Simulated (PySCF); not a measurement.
Gas-phase reaction: 2 GeO + HF + H₂ → GeH₃F + GeO₂

Method: PySCF energies (xtb for GFN2) plus ideal-gas RRHO corrections (1 bar). † marks an energy on the PBE0/def2-TZVP geometry and frequencies; other levels use their own. All species are closed-shell singlets. B3LYP is the form with VWN-RPA correlation. Ge: all electrons, no relativistic terms. GeO₂: computed as isolated molecules; such fragments, hydroxides, amides, oligomers or adducts are transient or little studied in the gas.

```json
[
 {"level": "B3LYP/def2-TZVP†", "ΔH°(298 K), kJ": "22"},
 {"level": "GFN2-xTB", "ΔH°(298 K), kJ": "49"},
 {"level": "PBE/def2-SVP", "ΔH°(298 K), kJ": "-18"},
 {"level": "PBE0/def2-SVP†", "ΔH°(298 K), kJ": "(withheld)"},
 {"level": "LDA/def2-TZVP†", "ΔH°(298 K), kJ": "(withheld)"},
 {"level": "ωB97M-V/def2-TZVP†", "ΔH°(298 K), kJ": "8"},
 {"level": "ωB97X-V/def2-TZVP†", "ΔH°(298 K), kJ": "(withheld)"}
]
```

Q: Fill in the missing entries.

A: 
- PBE0/def2-SVP†, ΔH°(298 K), kJ: -28
- LDA/def2-TZVP†, ΔH°(298 K), kJ: -59
- ωB97X-V/def2-TZVP†, ΔH°(298 K), kJ: -26
